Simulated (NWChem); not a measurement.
Isomers of C3H5FO, each optimised at PBE0/def2-SVP with NWChem, gas phase unless a solvent is named. Flexible species stand in one conformer each, which need not be the lowest.  Relative energies count from the lowest isomer at each level and are electronic, without zero-point energy, on those geometries.

A: C=C(F)OC
B: CO/C=C/F
C: FC1COC1
D: O[C@H]1C[C@@H]1F

| quantity | A | B | C | D |
|---|---|---|---|---|
| relative energy, B3LYP/def2-SVP (kcal/mol) | 0.0 | 10.1 | 10.7 | 10.1 |
| relative energy, r2SCAN/def2-SVP (kcal/mol) | 0.0 | 11.7 | 9.6 | 7.4 |
| relative energy, PW6B95/def2-SVP (kcal/mol) | 0.0 | 10.7 | 8.1 | 6.4 |
| SMD solvation free energy in water, PBE0/def2-SVP (kcal/mol) | 0.7 | -0.2 | -3.5 | -5.0 |
